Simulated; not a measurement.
Unnamed-code run on SrF₂ (Fm-3m, 3 atoms in the cell): self-consistent single point.

Level of theory: HSE06, PAW files made with PBE (plane waves; the unnamed code).

```
CELL_PARAMETERS angstrom
      0.00000     2.88073     2.88073
      2.88073     0.00000     2.88073
      2.88073     2.88073     0.00000
ATOMIC_POSITIONS crystal
  Sr 0.00000 0.00000 0.00000
  F  0.75000 0.75000 0.75000
  F  0.25000 0.25000 0.25000
```

Reference input (self-consistent single point, DFT, HSE06, plane waves, PAW files made with PBE): basis.ecutwfc = 30.9 Ry; kpoints.mp_grid.grid = 5 5 5; hamiltonian.xc = hse06; hamiltonian.pseudopotentials = {kind: paw} (an earlier, softer set of the program's PAW files); scf.occupations.method = gaussian; scf.occupations.width = 0.0015 Ry. This run's input differs from it in these lines:

Input for the unnamed code:
```diff
@@ -12,3 +12,3 @@
 kpoints:
-  mp_grid: { grid: [5, 5, 5] }
+  mp_grid: { grid: [4, 4, 4] }
 hamiltonian:
```

Output, abridged:

```
   [... inner SCF lines left out ...]
SCF 1 stopped early in 4 iterations: F = -5167.204271 eV  dr2 = 2.53e-3
Functional: x = pbe(κ = 0.804, μ = 0.2195149727645171) + 0.25 (exact − pbe) at short range (hse, ω = 0.20786987370883472 Å⁻¹), c = pbe(β = 0.06672455060314922); HSE06 as pw.x's `hse` composes it (authors' and Libxc's form: `xc: wpbeh`)
Exchange kernel: α = 0.2500, screened, ω = 0.2079 Å⁻¹, Wigner–Seitz truncation, v(0) = 1029.3602 eV·Å³, q-mesh 4×4×4, nearest image of the exchange supercell L = 16.30 Å, pair-density grid 18×18×18, without the augmentation charges, whose exchange [...]
SCF 2 stopped early in 5 iterations: F = -5169.534441 eV  dr2 = 3.31e-6
hybrid outer 1: dexx = +7.602e-3 eV, tail = 1.66e-5 eV
Exchange kernel: α = 0.2500, screened, ω = 0.2079 Å⁻¹, Wigner–Seitz truncation, v(0) = 1029.3602 eV·Å³, q-mesh 4×4×4, nearest image of the exchange supercell L = 16.30 Å, pair-density grid 18×18×18, without the augmentation charges, whose exchange [...]
SCF 3 converged in 6 iterations: F = -5169.534653 eV  dr2 = 1.31e-9
hybrid outer 2: dexx = +6.361e-7 eV, tail = 7.96e-9 eV, Δε = 1.28e-3 eV (about 2.69e-5 eV left of the loop's levels)
hybrid SCF converged: 2 outer / 11 inner (+4 warm-up), last move |dexx| = 6.36e-7 eV, tail = 7.96e-9 eV
Stability not checked (fock_operator)
Free energy (F): -5169.534653 eV
Frozen-core exchange: fock
Internal energy: -5169.534653 eV  (E = F + TS)
E sigma→0 (E₀):  -5169.534653 eV
Fermi energy:    6.233183 eV
--- Forces (eV/Å), atoms counted from 1 ---
  atom   1  Sr    -0.00000000    -0.00000000    -0.00000000
   [... zero for the other atoms too ...]
--- Stress (GPa, compression-positive) ---
        1.913514       0.000000      -0.000000
        0.000000       1.913514       0.000000
       -0.000000      -0.000000       1.913514
  P = ⅓ Tr σ = 1.9135 GPa (19.135 kbar)
  The stress holds the Pulay correction. Without it, at fixed plane waves, as pw.x and ABINIT print it: P = 1.8094 GPa
```

The run converged, with 15 iterations in all over 3 SCF loops. Against the reference run the free energy is nearly the same (within 1 meV/atom), the pressure stays at 1.91 GPa and the gap on the mesh goes from 9.162 to 9.112 eV.

The starting cell comes from a database of computed structures (which also holds hypothetical and non-ambient phases and stackings), without a prior relaxation at this level. Its lattice was rescaled by a random factor within 2.5 % of one. The unnamed code's pressure includes its estimate of the finite-basis (Pulay) stress.
